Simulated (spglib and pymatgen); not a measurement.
# Re$_{2}$Hg$_{5}$O$_{10}$ in P2₁/c

Space group P2₁/c (No. 14); a = 6.5253 Å, b = 11.6882 Å, c = 8.0718 Å, α = γ = 90.00°, β = 99.02°

```json
[
 {"atom": "Re", "site": "4e", "symmetry": "1", "x": "0.6116", "y": "0.1552", "z": "0.0226"},
 {"atom": "Hg", "site": "4e", "symmetry": "1", "x": "0.0039", "y": "0.9114", "z": "0.3081"},
 {"atom": "Hg", "site": "4e", "symmetry": "1", "x": "0.1222", "y": "0.2183", "z": "0.3286"},
 {"atom": "Hg", "site": "2d", "symmetry": "-1", "x": "0.5000", "y": "0.0000", "z": "0.5000"},
 {"atom": "O", "site": "4e", "symmetry": "1", "x": "0.3957", "y": "0.1756", "z": "0.1213"},
 {"atom": "O", "site": "4e", "symmetry": "1", "x": "0.1946", "y": "0.0507", "z": "0.4398"},
 {"atom": "O", "site": "4e", "symmetry": "1", "x": "0.3050", "y": "0.7102", "z": "0.0331"},
 {"atom": "O", "site": "4e", "symmetry": "1", "x": "0.5435", "y": "0.4254", "z": "0.3410"},
 {"atom": "O", "site": "4e", "symmetry": "1", "x": "0.8168", "y": "0.0904", "z": "0.1551"}
]
```

### Question
Do the factor-group analysis of the Γ-point phonons.

### Answer
Point group 2/m, 34 atoms in the primitive cell, 102 modes. Γ = 24Ag + 24Bg + 27Au + 27Bu. Acoustic: Au + 2Bu. IR active: 26Au + 25Bu. Raman active: 24Ag + 24Bg. Silent: none. (Labels as in phonopy's character tables, standard setting.)

Structure: Materials Project mp-555759, relaxed with DFT. By spglib and pymatgen, symprec 0.01 Å.
